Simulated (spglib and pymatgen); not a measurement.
**Sn5(BRh3)2 in P-62m**

Space group P-62m (No. 189); a = 6.6125 Å, b = 6.6125 Å, c = 5.5883 Å, α = 90.00°, β = 90.00°, γ = 120.00°

```tsv
atom	site	symmetry	x	y	z
Sn	3f	m2m	0.0000	0.5966	0.0000
Sn	2d	-6..	0.3333	0.6667	0.5000
B	1b	-62m	0.0000	0.0000	0.5000
B	1a	-62m	0.0000	0.0000	0.0000
Rh	6i	..m	0.7480	0.7480	0.2529
```

In the conventional cell, repeated periodically, the B atom at (0.0000, 0.0000, 0.5000) of the first cell is replaced by Sc; no atom relaxes.

Problem. Which space group has the crystal after this change?

Solution. Hexagonal, point group -6m2 (order 12, from 12), Pearson symbol hP13. (No energy is implied.) Sites in one of the equivalent settings:

Space group P-62m (No. 189); a = b = 6.612 Å, c = 5.588 Å, α = β = 90.00°, γ = 120.00°

| atom | site | symmetry | x | y | z |
|---|---|---|---|---|---|
| Sn | 3f | m2m | 0.0000 | 0.5966 | 0.0000 |
| Sn | 2d | -6.. | 0.3333 | 0.6667 | 0.5000 |
| Sc | 1b | -62m | 0.0000 | 0.0000 | 0.5000 |
| B | 1a | -62m | 0.0000 | 0.0000 | 0.0000 |
| Rh | 6i | ..m | 0.7480 | 0.7480 | 0.2529 |

Structure: Materials Project mp-30060, relaxed with DFT. Analysis: spglib and pymatgen, 0.01 Å.
